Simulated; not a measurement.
Reaction: COS (SMILES O=C=S) + H+ → CHOS+ (SMILES [OH+]=C=S) (another site lies 4 kcal/mol lower at wB97M-V/def2-TZVPD)
Each species at its own B3LYP-D3(BJ)/def2-TZVP minimum, one conformer.

Total energies in hartree. UHF or UKS for unpaired electrons; spin-orbit terms are left out. Cores are frozen in correlated methods. No relativity.

```tsv
species	HF/cc-pV(T+d)Z	CCSD(T)/cc-pV(T+d)Z	HF/cc-pV(Q+d)Z	CCSD(T)/cc-pV(Q+d)Z	CCSDT(Q)/cc-pV(T+d)Z
1: COS (sulfanylidenemethanone, SMILES O=C=S)	-510.34174	-510.92169	-510.35367	-510.97233	-510.92435
2: CHOS+ (SMILES [OH+]=C=S)	-510.58194	-511.16393	-510.59402	-511.21253	-511.16654
```

Problem. Work out the proton affinity (electronic), positive where energy is released in kcal/mol: take Hartree-Fock from cc-pV(Q+d)Z, extrapolate the CCSD(T) correlation energy as X^-3 (X = 3, 4), and add CCSDT(Q) - CCSD(T) in cc-pV(T+d)Z. 1 hartree = 627.51 kcal/mol.

Solution. 
Species 1: correlation (64·(-0.61866) - 27·(-0.57995))/37 = -0.64691; step -0.00266; E1 = -510.35367 + (-0.64691) + (-0.00266) = -511.00324
H+ has no electrons: E = 0
Species 2: correlation (64·(-0.61851) - 27·(-0.58199))/37 = -0.64516; step -0.00261; E2 = -510.59402 + (-0.64516) + (-0.00261) = -511.24179
+1·E1 -1·E2 = 0.23855 hartree = 149.7 kcal/mol.
